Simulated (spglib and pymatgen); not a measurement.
**Zr2Ga(PO4)3 in R-3c**

Space group R-3c, hexagonal axes (No. 167); a = b = 8.877 Å, c = 24.164 Å, α = β = 90.00°, γ = 120.00°

| atom | site | symmetry | x | y | z |
|---|---|---|---|---|---|
| Zr | 12c | 3. | 0.0000 | 0.0000 | 0.1493 |
| Ga | 6b | -3. | 0.0000 | 0.0000 | 0.0000 |
| P | 18e | .2 | 0.2875 | 0.2875 | 0.7500 |
| O | 36f | 1 | 0.0403 | 0.2097 | 0.1988 |
| O | 36f | 1 | 0.1986 | 0.1732 | 0.0952 |

Task: Decompose the zone-centre vibrations into irreducible representations and say which are IR or Raman active.

Result: Point group -3m, 36 atoms in the primitive cell, 108 modes. Γ = 8A1g + 9A2g + 17Eg + 9A1u + 10A2u + 19Eu. Acoustic: A2u + Eu. IR active: 9A2u + 18Eu. Raman active: 8A1g + 17Eg. Silent: 9A2g + 9A1u. (Labels as in phonopy's character tables, standard setting.)

Structure: Materials Project mp-1020626, relaxed with DFT. By spglib and pymatgen, symprec 0.01 Å.
